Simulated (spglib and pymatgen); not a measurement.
## LaLuS$_{3}$: a form to analyse

```
LaLuS3
1.0
    7.33022     0.00000     0.00000
    0.00000     9.86328     0.00000
    0.00000     0.00000     6.70515
La Lu S
4 4 12
Direct
  0.40758   0.75000   0.53456
  0.59242   0.25000   0.46544
  0.09242   0.25000   0.03456
  0.90758   0.75000   0.96544
  0.50000   0.00000   0.00000
  0.00000   0.00000   0.50000
  0.00000   0.50000   0.50000
  0.50000   0.50000   0.00000
  0.18804   0.56526   0.81978
  0.81196   0.43474   0.18022
  0.31196   0.43474   0.31978
  0.68804   0.56526   0.68022
  0.68804   0.93474   0.68022
  0.31196   0.06526   0.31978
  0.81196   0.06526   0.18022
  0.18804   0.93474   0.81978
  0.45595   0.25000   0.86870
  0.54405   0.75000   0.13130
  0.04405   0.75000   0.36870
  0.95595   0.25000   0.63130
```

Question: Compute the reciprocal basis b1, b2, b3 (a_i·b_j = 2π δ_ij).

Answer: rows in 1/Å:
```
0.8572  0.0000  0.0000
0.0000  0.6370  0.0000
0.0000  0.0000  0.9371
```

Zone volume 0.5117 Å⁻³.

Question: How many irreducible k-points remain of a Γ-centred 6×6×8 mesh, with time reversal?

Answer: 80 of 288.

Structure: Materials Project mp-1106374, relaxed with DFT. Worked out with spglib and pymatgen to 0.01 Å.
